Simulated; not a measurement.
Job for the program: R-CCSD(T)/aug-cc-pV(T+d)Z on CHN (SMILES C#N) with ghost functions, monomers drawn apart or pushed together. Files ending in .json are basis or fitting sets from the Basis Set Exchange.

Input for the program:
```yaml
crystal:
  periodic: [false, false, false]
  atoms:
    - {symbol: C, position_ang: [-0.42689692, -0.24093226, 3.30151962]}
    - {symbol: N, position_ang: [0.69744304, -0.04102396, 3.40315820]}
    - {symbol: H, position_ang: [-1.47167557, -0.42787860, 3.19651791]}
basis:
  gaussian:
    orbitals: aug-cc-pV_T+d_Z.json
    ghost_atoms:
      - {symbol: P, position_ang: [-0.64709614, -0.62449912, 0.24138544]}
      - {symbol: H, position_ang: [0.13737804, 0.54746837, 0.10940676]}
      - {symbol: H, position_ang: [0.47675753, -1.48112632, 0.33871366]}
      - {symbol: H, position_ang: [-0.79517423, -0.80731467, -1.15684505]}
magnetization: {spin_polarized: false}
correlation: {method: ccsd_t, electrons: outside_noble_gas}
scf: {lower_state_search: off}
```

The head of its log:

```
WARN dft: RAYON_NUM_THREADS=2 ignored (pool sized by the plan → 2); use --threads N
Functional definition: HF
these checks for a lower state are left out or cut short: stability, starts, cluster_reference, orbital_swaps, neighbouring_geometries, increment
integrals: 1.40 GiB planned
1354 factors; integrals over basis functions are off by at most 1.2e-3 eV
mean field: 0.64 GiB planned
mean field evaluation 1: about -2526.2486 eV, gradient 2.9e1 eV
mean field evaluation 2: about -2526.2527 eV, gradient 2.9e1 eV
mean field evaluation 4: about -2528.1769 eV, gradient 2.9e0 eV
mean field evaluation 8: about -2528.2095 eV, gradient 1.5e-4 eV
mean field -2528.20951372 eV, -92.9099859472 hartree, gradient 2.3e-6 eV, S^2 0.000000; 0 other end points of the search recorded, 0 dependent functions left out
2 core orbitals not correlated
reference -2528.20951372 eV, -92.9099859472 hartree; 5, 5 occupied and 232, 232 virtual orbitals, 1354 factors
```

**Question.** Give the final energy of this run.

**Answer.** -93.2810 hartree (reference determinant -92.9100, T1 diagnostic 0.014).
